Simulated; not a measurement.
# The perfect armchair germanene nanoribbon (N = 3, H edges)

What gap, if any, does the armchair germanene nanoribbon (N = 3, H edges) have, and how does it change with the functional and under strain?

Calculated with an electronic-structure code; DFT PBE, plane waves, PAW; relaxation of a wire's period, in the first sound run; inputs show where later runs differ.

### Step 1. The structure

The cell holds 10 atoms: 6 Ge and 4 H. Cell: a = 13.703 Å, b = 7.670 Å, c = 7.080 Å, α = 90.0°, β = 90.0°, γ = 90.0°. Vacuum lies along a and b. The structure's axis is c.

### Step 2. Relaxing the period

Band widths follow the bond lengths, so the wire is relaxed first. The atoms and the third cell vector are free; the box across stays fixed as vacuum. A Fermi-Dirac smearing is set since the result may be a metal. The pressure printed is a third of the stress's trace over the whole box, vacuum included; only the stress along the axis is relaxed.

Input file input.yaml:

```yaml
crystal:
  lattice:
    - [13.703, 0.0, 0.0]
    - [0.0, 7.67, 0.0]
    - [0.0, 0.0, 7.08]
  atoms:
    - { symbol: Ge, position: [0.350850059, 0.543676662, 0.0] }
    - { symbol: Ge, position: [0.649152614, 0.543676662, 0.0] }
    - { symbol: Ge, position: [0.350850059, 0.456323338, 0.333333333] }
    - { symbol: Ge, position: [0.649152614, 0.456323338, 0.333333333] }
    - { symbol: H, position: [0.255418521, 0.456323338, 0.439971751] }
    - { symbol: H, position: [0.744584151, 0.456323338, 0.439971751] }
    - { symbol: Ge, position: [0.500001336, 0.543676662, 0.5] }
    - { symbol: Ge, position: [0.500001336, 0.456323338, 0.833333333] }
    - { symbol: H, position: [0.255418521, 0.543676662, 0.893361582] }
    - { symbol: H, position: [0.744584151, 0.543676662, 0.893361582] }
kpoints:
  mp_grid: { grid: [1, 1, 12] }
scf:
  occupations: { method: fermi_dirac, width: 0.05 }
hamiltonian:
  xc: pbe
relax:
  cell: { fix: [a, b, alpha, beta, gamma] }
  max_steps: 60
```

Command:

```console
dft run input.yaml --threads 8 --pin off --max-ram 16384MiB --backend cpu --events-out ev --progress --plain --runs-dir out
```

Numbers of over 12 decimals in the logs are rounded to 6 here.

What it wrote:

```text
Engine: dft, aarch64-unknown-linux-gnu
Pseudopotentials: kind: paw
Pseudopotential: Ge, paw, valence charge 14, recommended cutoff 420 eV (normal), Ge.paw
Pseudopotential: H, paw, valence charge 1, recommended cutoff 420 eV (normal), H.paw
Functional definition: PBE
  parameter kappa = 0.804
  parameter beta = 0.066725
  exchange = pbe_x(kappa = kappa, mu = beta*pi^2/3)
  correlation = pbe_c(beta = beta)
Crystal: 10 atoms, lattice volume = 744.122 Å³
Basis set: ecut = 420 eV, 14563 PW (Γ), exchange–correlation on 192×108×96 points (8 copies of the dense FFT grid, shifted against one another)
Bands: 54, of which v1, the nominal top of the filled ones, is band 44 counted from 1 (43 counted from 0)
Symmetry: 4 space group operations
Space group: P2/m (ITA 10), of the structure as read, at distance tolerance 9.1e-5 Å
k-points: 7 of 12
Non-local potential: Ge, projectors of the file, l = 0: 2, l = 1: 2, l = 2: 3, l = 3: 1
Non-local potential: H, projectors of the file, l = 0: 2, l = 1: 1
PAW form: soft (Blöchl's): semilocal exchange-correlation on the pseudo side does not see the compensation charge
PAW one-centre angular grid: Ge, 590 points (default); XC on 64 Gauss nodes
PAW one-centre angular grid: H, 110 points (default); XC on 64 Gauss nodes
Initial density: superposition of atomic densities (neutral atoms: chi_scale 0, normalization atom), corrected by the library's trained network
Initial wavefunctions: pseudopotential atomic-orbital guess
Functional: x = pbe(κ = 0.804, μ = 0.219515), c = pbe(β = 0.066725)
SCF iter   1: F=—  HF=-25828.218295 eV  |F-HF|=—  |Δ(HF+E_count)|=         —  Δρ=1.94e-3  dr2=8.91e-2  ethr=1.77e-3  ⟨swp⟩=7.4  Hψ=1562  notcnv=0  defer=2
preconditioner: auto → Resta (q_TF=auto, 1.911 Å⁻¹)  ε∞=1.9  [insulator: Δε(μ)=0.666 eV  Ē_g=7.713 eV  σ=0.050 eV  W_gap=1.00  n_scr=84 (ndim 8)  ℏωp=7.2 eV  f_vac=0.668  D(μ)=0.01/eV (n_scr^D=0)  ε∞_Penn≈1.9  vacuum switching on, ρ_ref=4.3e-3 e/Å³]
SCF iter   2: F=—  HF=-25828.206735 eV  |F-HF|=—  |Δ(HF+E_count)|=   1.16e-2  Δρ=9.09e-4  dr2=1.15e-2  ethr=1.01e-4  ⟨swp⟩=3.0  Hψ=581  notcnv=0  defer=20
SCF iter   3: F=—  HF=-25828.215957 eV  |F-HF|=—  |Δ(HF+E_count)|=   9.22e-3  Δρ=2.91e-4  dr2=1.43e-3  ethr=1.31e-5  ⟨swp⟩=2.3  Hψ=498  notcnv=0  defer=20
SCF iter   4: F=—  HF=-25828.218770 eV  |F-HF|=—  |Δ(HF+E_count)|=   2.81e-3  Δρ=8.36e-5  dr2=1.16e-4  ethr=1.63e-6  ⟨swp⟩=3.3  Hψ=717  notcnv=0  defer=20
SCF iter   5: F=—  HF=-25828.218878 eV  |F-HF|=—  |Δ(HF+E_count)|=   1.08e-4  Δρ=4.32e-5  dr2=4.03e-5  ethr=1.32e-7  ⟨swp⟩=2.0  Hψ=668  notcnv=0  defer=20
SCF iter   6: F=—  HF=-25828.218879 eV  |F-HF|=—  |Δ(HF+E_count)|=   3.97e-7  Δρ=1.74e-5  dr2=2.68e-6  ethr=4.58e-8  ⟨swp⟩=2.0  Hψ=441  notcnv=0  defer=20
SCF iter   7: F=—  HF=-25828.218877 eV  |F-HF|=—  |Δ(HF+E_count)|=   1.65e-6  Δρ=4.82e-6  dr2=1.81e-7  ethr=3.05e-9  ⟨swp⟩=2.0  Hψ=668  notcnv=0  defer=20
SCF iter   8: F=-25828.218877 eV  HF=-25828.218877 eV  |F-HF|=9.04e-8  |Δ(HF+E_count)|=   8.75e-8  Δρ=1.30e-6  dr2=1.40e-8  ethr=1.14e-10  ⟨swp⟩=4.0  Hψ=1120  notcnv=0
SCF 1 converged in 8 iterations: F = -25828.218877 eV  dr2 = 1.40e-8
  greatest PAW one-centre occupation: 0.998 electrons in one spin orbital (limit 2), on the Ge atom at site 2 (counted from 0), in its partial waves of l = 2
relax step   1: F+E_penalty+E_count = -25828.21887711 eV  Δ(F+E_penalty+E_count) = +0.000e0 eV  max|allowed force component| = 1.302e0 eV/Å  Δτ_max = 0.0000 Å  P = -0.357 GPa  Ω = 744.122 Å³  fix = [a, b, alpha, beta, gamma]  reactions: a -0.385, b +0.192 GPa; alpha -0.159 GPa/rad  (8 SCF iters, dr2 threshold 1.00e-7 eV, accepted)
Crystal: 10 atoms, lattice volume = 737.827 Å³
Basis set: ecut = 420 eV, 14427 PW (Γ), exchange–correlation on 192×108×96 points (8 copies of the dense FFT grid, shifted against one another)
Initial density: handed on by an earlier stage of this run
Initial wavefunctions: those handed on with the density
iter 1 solved again at ethr=4.40e-4 eV; its pass at ethr=3.10e-3 eV (dr2=3.87e-1 eV) is discarded
SCF iter   1: F=—  HF=-25828.765831 eV  |F-HF|=—  |Δ(HF+E_count)|=         —  Δρ=8.82e-3  dr2=3.88e-1  ethr=4.40e-4  ⟨swp⟩=1.7  Hψ=1940  notcnv=0
preconditioner: auto → Resta (q_TF=auto, 1.914 Å⁻¹)  ε∞=1.8  [insulator: Δε(μ)=0.706 eV  Ē_g=7.917 eV  σ=0.050 eV  W_gap=1.00  n_scr=84 (ndim 8)  ℏωp=7.2 eV  f_vac=0.674  D(μ)=0.01/eV (n_scr^D=0)  ε∞_Penn≈1.8  vacuum switching on, ρ_ref=4.5e-3 e/Å³]
SCF iter   2: F=—  HF=-25828.709117 eV  |F-HF|=—  |Δ(HF+E_count)|=   5.67e-2  Δρ=4.32e-3  dr2=8.29e-2  ethr=4.40e-4  ⟨swp⟩=2.9  Hψ=524  notcnv=0
SCF iter   3: F=—  HF=-25828.702340 eV  |F-HF|=—  |Δ(HF+E_count)|=   6.78e-3  Δρ=6.35e-4  dr2=3.88e-3  ethr=9.42e-5  ⟨swp⟩=2.7  Hψ=535  notcnv=0
SCF iter   4: F=—  HF=-25828.702000 eV  |F-HF|=—  |Δ(HF+E_count)|=   3.40e-4  Δρ=1.54e-4  dr2=2.70e-4  ethr=4.40e-6  ⟨swp⟩=2.0  Hψ=686  notcnv=0
SCF iter   5: F=—  HF=-25828.702172 eV  |F-HF|=—  |Δ(HF+E_count)|=   1.71e-4  Δρ=5.18e-5  dr2=5.94e-5  ethr=3.07e-7  ⟨swp⟩=2.0  Hψ=686  notcnv=0
SCF iter   6: F=—  HF=-25828.702181 eV  |F-HF|=—  |Δ(HF+E_count)|=   9.10e-6  Δρ=2.32e-5  dr2=6.96e-6  ethr=6.75e-8  ⟨swp⟩=3.0  Hψ=674  notcnv=0
SCF iter   7: F=-25828.702190 eV  HF=-25828.702189 eV  |F-HF|=8.57e-7  |Δ(HF+E_count)|=   7.93e-6  Δρ=7.41e-6  dr2=4.88e-7  ethr=1.14e-9  ⟨swp⟩=4.4  Hψ=1136  notcnv=0
SCF 2 converged in 7 iterations: F = -25828.702190 eV  dr2 = 4.88e-7
  greatest PAW one-centre occupation: 0.998 electrons in one spin orbital (limit 2), on the Ge atom at site 7 (counted from 0), in its partial waves of l = 2
relax step   2: F+E_penalty+E_count = -25828.70218966 eV  Δ(F+E_penalty+E_count) = -4.833e-1 eV  max|allowed force component| = 2.847e-1 eV/Å  Δτ_max = 0.1937 Å  P = +0.157 GPa  Ω = 737.827 Å³  energy of the carried Pulay correction = +6.236e-4 eV  fix = [a, b, alpha, beta, gamma]  reactions: a +0.228, b +0.121 GPa; alpha +0.091 GPa/rad  (7 SCF iters, dr2 threshold 1.00e-6 eV, accepted)
Crystal: 10 atoms, lattice volume = 737.954 Å³
iter 1 solved again at ethr=8.98e-5 eV; its pass at ethr=3.10e-3 eV (dr2=7.90e-2 eV) is discarded
SCF iter   1: F=—  HF=-25828.782586 eV  |F-HF|=—  |Δ(HF+E_count)|=         —  Δρ=4.01e-3  dr2=7.90e-2  ethr=8.98e-5  ⟨swp⟩=2.9  Hψ=1520  notcnv=0
preconditioner: auto → Resta (q_TF=auto, 1.914 Å⁻¹)  ε∞=1.9  [insulator: Δε(μ)=0.727 eV  Ē_g=7.840 eV  σ=0.050 eV  W_gap=1.00  n_scr=84 (ndim 8)  ℏωp=7.2 eV  f_vac=0.671  D(μ)=0.01/eV (n_scr^D=0)  ε∞_Penn≈1.9  vacuum switching on, ρ_ref=4.5e-3 e/Å³]
SCF iter   2: F=—  HF=-25828.767701 eV  |F-HF|=—  |Δ(HF+E_count)|=   1.49e-2  Δρ=1.87e-3  dr2=1.58e-2  ethr=8.98e-5  ⟨swp⟩=2.0  Hψ=520  notcnv=0
SCF iter   3: F=—  HF=-25828.765349 eV  |F-HF|=—  |Δ(HF+E_count)|=   2.35e-3  Δρ=3.40e-4  dr2=2.03e-3  ethr=1.79e-5  ⟨swp⟩=2.1  Hψ=497  notcnv=0
SCF iter   4: F=—  HF=-25828.765109 eV  |F-HF|=—  |Δ(HF+E_count)|=   2.41e-4  Δρ=8.43e-5  dr2=1.35e-4  ethr=2.31e-6  ⟨swp⟩=2.0  Hψ=444  notcnv=0
SCF iter   5: F=—  HF=-25828.765011 eV  |F-HF|=—  |Δ(HF+E_count)|=   9.73e-5  Δρ=2.82e-5  dr2=9.54e-6  ethr=1.53e-7  ⟨swp⟩=2.1  Hψ=484  notcnv=0
SCF iter   6: F=-25828.765018 eV  HF=-25828.765017 eV  |F-HF|=1.32e-6  |Δ(HF+E_count)|=   5.34e-6  Δρ=9.24e-6  dr2=8.14e-7  ethr=1.14e-9  ⟨swp⟩=3.0  Hψ=1466  notcnv=0
SCF 3 converged in 6 iterations: F = -25828.765018 eV  dr2 = 8.14e-7
  greatest PAW one-centre occupation: 0.998 electrons in one spin orbital (limit 2), on the Ge atom at site 3 (counted from 0), in its partial waves of l = 2
relax step   3: F+E_penalty+E_count = -25828.76501813 eV  Δ(F+E_penalty+E_count) = -6.283e-2 eV  max|allowed force component| = 1.305e-1 eV/Å  Δτ_max = 0.1100 Å  P = +0.031 GPa  Ω = 737.954 Å³  energy of the carried Pulay correction = +6.109e-4 eV  fix = [a, b, alpha, beta, gamma]  reactions: a -0.115, b +0.153 GPa; alpha +0.029 GPa/rad  (6 SCF iters, dr2 threshold 1.00e-6 eV, accepted)
[...]
relax step   4: F+E_penalty+E_count = -25828.79318029 eV  Δ(F+E_penalty+E_count) = -2.816e-2 eV  max|allowed force component| = 7.215e-2 eV/Å  Δτ_max = 0.1547 Å  P = -0.034 GPa  Ω = 740.665 Å³  energy of the carried Pulay correction = +3.418e-4 eV  fix = [a, b, alpha, beta, gamma]  reactions: a -0.148, b +0.176 GPa; alpha +0.016 GPa/rad  (7 SCF iters, dr2 threshold 1.00e-6 eV, accepted)
[...]
relax step   5: F+E_penalty+E_count = -25828.79850131 eV  Δ(F+E_penalty+E_count) = -5.321e-3 eV  max|allowed force component| = 1.841e-2 eV/Å  Δτ_max = 0.0296 Å  P = +0.082 GPa  Ω = 738.068 Å³  energy of the carried Pulay correction = +5.996e-4 eV  fix = [a, b, alpha, beta, gamma]  reactions: a +0.039, b +0.193 GPa; alpha -0.010 GPa/rad  (6 SCF iters, dr2 threshold 3.25e-7 eV, accepted)
[...]
relax step   6: F+E_penalty+E_count = -25828.79839671 eV  Δ(F+E_penalty+E_count) = +1.046e-4 eV  max|allowed force component| = 1.919e-2 eV/Å  Δτ_max = 0.0103 Å  P = +0.051 GPa  Ω = 739.495 Å³  energy of the carried Pulay correction = +4.579e-4 eV  fix = [a, b, alpha, beta, gamma]  reactions: a -0.022, b +0.203 GPa; alpha -0.003 GPa/rad  (6 SCF iters, dr2 threshold 2.12e-8 eV, accepted)
[...]
relax step   7: F+E_penalty+E_count = -25828.79859927 eV  Δ(F+E_penalty+E_count) = -2.026e-4 eV  max|allowed force component| = 1.263e-2 eV/Å  Δτ_max = 0.0104 Å  P = +0.069 GPa  Ω = 739.209 Å³  energy of the carried Pulay correction = +4.862e-4 eV  fix = [a, b, alpha, beta, gamma]  reactions: a +0.009, b +0.190 GPa; alpha -0.002 GPa/rad  (6 SCF iters, dr2 threshold 2.30e-8 eV, accepted)
[...]
relax step   8: F+E_penalty+E_count = -25828.79872718 eV  Δ(F+E_penalty+E_count) = -1.279e-4 eV  max|allowed force component| = 1.006e-3 eV/Å  Δτ_max = 0.0046 Å  P = +0.067 GPa  Ω = 739.160 Å³  energy of the carried Pulay correction = +4.911e-4 eV  fix = [a, b, alpha, beta, gamma]  reactions: a +0.006, b +0.196 GPa; alpha -0.004 GPa/rad  (6 SCF iters, dr2 threshold 9.97e-9 eV, accepted)
Initial wavefunctions: pseudopotential atomic-orbital guess (no wavefunctions were taken with the density)
iter 1 solved again at ethr=5.18e-8 eV; its pass at ethr=3.10e-3 eV (dr2=4.56e-5 eV) is discarded
SCF iter   1: F=—  HF=-25828.798291 eV  |F-HF|=—  |Δ(HF+E_count)|=         —  Δρ=6.79e-6  dr2=3.93e-8  ethr=5.18e-8  ⟨swp⟩=3.7  Hψ=2679  notcnv=0
preconditioner: auto → Resta (q_TF=auto, 1.914 Å⁻¹)  ε∞=1.8  [insulator: Δε(μ)=0.788 eV  Ē_g=7.880 eV  σ=0.050 eV  W_gap=1.00  n_scr=84 (ndim 8)  ℏωp=7.2 eV  f_vac=0.673  D(μ)=0.00/eV (n_scr^D=0)  ε∞_Penn≈1.8  vacuum switching on, ρ_ref=4.5e-3 e/Å³]
SCF iter   2: F=—  HF=-25828.798245 eV  |F-HF|=—  |Δ(HF+E_count)|=   4.62e-5  Δρ=3.60e-6  dr2=1.32e-8  ethr=4.46e-11  ⟨swp⟩=3.0  Hψ=721  notcnv=0
SCF iter   3: F=—  HF=-25828.798245 eV  |F-HF|=—  |Δ(HF+E_count)|=   8.03e-8  Δρ=8.66e-7  dr2=1.77e-9  ethr=1.50e-11  ⟨swp⟩=2.0  Hψ=476  notcnv=0
SCF iter   4: F=—  HF=-25828.798245 eV  |F-HF|=—  |Δ(HF+E_count)|=   4.01e-9  Δρ=1.21e-7  dr2=1.73e-10  ethr=2.02e-12  ⟨swp⟩=2.0  Hψ=686  notcnv=0
SCF iter   5: F=-25828.798245 eV  HF=-25828.798245 eV  |F-HF|=1.09e-11  |Δ(HF+E_count)|=  2.55e-11  Δρ=5.07e-8  dr2=1.27e-11  ethr=1.00e-12  ⟨swp⟩=4.0  Hψ=1119  notcnv=0
SCF 9 converged in 5 iterations: F = -25828.798245 eV  dr2 = 1.27e-11
relax step   9: F+E_penalty+E_count = -25828.79824484 eV  Δ(F+E_penalty+E_count) = +4.823e-4 eV  max|allowed force component| = 1.069e-3 eV/Å  Δτ_max = 0.0000 Å  P = +0.066 GPa  Ω = 739.160 Å³  fix = [a, b, alpha, beta, gamma]  reactions: a +0.005, b +0.195 GPa; alpha -0.004 GPa/rad  stress off target by 1.79e-3 GPa on what of the cell is left free  SCF on the basis re-selected at this cell (its energy is not comparable with the rows above)  (5 SCF iters)
basis re-selected at this cell: Δ(F+E_penalty+E_count) = +4.823e-4 eV, ΔP = -0.001 GPa vs the last step (what re-selecting the basis moved, of the pressure what is left beyond the Pulay correction that the steps carried, after the strain that the cell walked since its last selection, with what the two solves' SCF thresholds leave and, on support functions, any second-order correction that the steps lacked; it is no m [...]
SCF converged after 5 iterations
Free energy (F): -25828.798245 eV
Harris-Foulkes:  -25828.798245 eV  (|F-HF|=1.09e-11)
Internal energy: -25828.798175 eV  (E = F + TS)
E sigma→0 (E₀):  -25828.798210 eV
Entropy (-TS):   -0.000070 eV (-0.007 meV/atom)
Fermi energy:    -2.084039 eV
--- Per-component energies (eV) ---
  E_band       = -1775.442238
  E_kinetic    = 712.737637
  E_local      = -33122.127068  (includes V_loc(G=0)·N_el)
  E_nonlocal   = 2512.878238
  E_hartree    = 15208.312489
  E_xc         = -482.469700
  E_vxc        = -424.101895  (∫ρ·V_xc dr)
  E_paw        = -12116.399504  (= ΣΔE_a)
  E_vpaw       = -1871.450790  (= ΣTr[D̂ρ^β])
  E_aug_tail   = -0.003101  (compensation charges beyond the density's cutoff)
  E_ewald      = 1458.272834
  E_smearing   = -0.000070  (= −TS)
  E_closure    = -0.000000  (closes the sum)
  Σ components = -25828.798245   (vs F -25828.798245, Δ=0.00e0)
--- Forces (eV/Å), atoms counted from 1 ---
  atom   1  Ge     0.00056307     0.00027675     0.00069519
  atom   2  Ge    -0.00056307     0.00027675     0.00069519
  atom   3  Ge     0.00056307    -0.00027675    -0.00069519
  atom   4  Ge    -0.00056307    -0.00027675    -0.00069519
  atom   5  H     -0.00106883     0.00035580     0.00038598
  atom   6  H      0.00106883     0.00035580     0.00038598
  atom   7  Ge     0.00000000     0.00010042     0.00015736
  atom   8  Ge     0.00000000    -0.00010042    -0.00015736
  atom   9  H     -0.00106883    -0.00035580    -0.00038598
  atom  10  H      0.00106883    -0.00035580    -0.00038598
  max |Σ_I F_I| component: 4.34e-19 eV/Å
--- Stress (GPa, compression-positive) ---
        0.004640       0.000000       0.000000
        0.000000       0.195393       0.003570
        0.000000       0.003570      -0.001791
  P = ⅓ Tr σ = 0.0661 GPa (0.661 kbar)
--- Relaxed structure (8 steps of the walk, 8 accepted, 1 SCFs on fresh bases) ---
  F+E_penalty+E_count = -25828.79824484 eV   max|allowed force component| = 1.069e-3 eV/Å   (the final SCF, on the basis selected at the relaxed cell)
  cell:  # Å, volume = 739.1601 Å³
    - [13.703, 0.0, 0.0]
    - [0.0, 7.67, 0]
    - [0.0, 0, 7.032787]
  atoms:
    - { symbol: Ge, position: [0.357906, 0.542561, 0.00457842] }
    - { symbol: Ge, position: [0.642094, 0.542561, 0.00457842] }
    - { symbol: Ge, position: [0.357906, 0.457439, 0.328755] }
    - { symbol: Ge, position: [0.642094, 0.457439, 0.328755] }
    - { symbol: H, position: [0.261740, 0.511761, 0.432152] }
    - { symbol: H, position: [0.738260, 0.511761, 0.432152] }
    - { symbol: Ge, position: [0.5, 0.547982, 0.500239] }
    - { symbol: Ge, position: [0.5, 0.452018, 0.833095] }
    - { symbol: H, position: [0.261740, 0.488239, 0.901181] }
    - { symbol: H, position: [0.738260, 0.488239, 0.901181] }
```

It took 14 s on 8 threads of Arm Neoverse V2, shared host; peak memory 1.7 GiB.

Step by step:

```
step  energy less that of the first step (eV)  largest force component (eV/Å)  pressure (GPa)  volume (Å³)
   1                                   0.0000                          1.3018           -0.36       744.12
   2                                  -0.4833                          0.2847            0.16       737.83
   3                                  -0.5461                          0.1305            0.03       737.95
   4                                  -0.5743                          0.0721           -0.03       740.67
   5                                  -0.5796                          0.0184            0.08       738.07
   6                                  -0.5795                          0.0192            0.05       739.49
   7                                  -0.5797                          0.0126            0.07       739.21
   8                                  -0.5799                          0.0010            0.07       739.16
  9*                                  -0.5794                          0.0011            0.07       739.16
```

Relaxation steps marked * repeat the geometry before them on a plane-wave basis chosen anew for their cell, so energy and pressure can jump there.

Forces are held to the 4 operations that the run works with; a distortion that breaks them can't arise in this run.

```
cell as run  before  after  change
      c (Å)   7.080  7.033  -0.7 %
```

The atoms that moved most (Å, along periodic axes as changes of fractional coordinates times the final cell, across vacuum about the mean position):

```
atom      dx      dy      dz  length
  H5   0.087   0.425  -0.055   0.437
  H9   0.087  -0.425   0.055   0.437
 H10  -0.087  -0.425   0.055   0.437
  H6  -0.087   0.425  -0.055   0.437
 Ge4  -0.097   0.009  -0.032   0.102
 Ge2  -0.097  -0.009   0.032   0.102
 Ge3   0.097   0.009  -0.032   0.102
 Ge1   0.097  -0.009   0.032   0.102
```

Numbers from this step:

```
cell length along the wire : 7.033 Å
```

The cell's length comes to 7.033 Å with spin left out.

[end of part 1 of 4]

[Logs are printed without paths, hosts, clocks, repeated set-up lines and the standing remarks that a program may print on its own settings, such as how far it seeks lower states.]

[Hosts, paths, dates, database ids (printed as entryN), source tags and the programs' standing remarks are cut or masked in the printed files.]
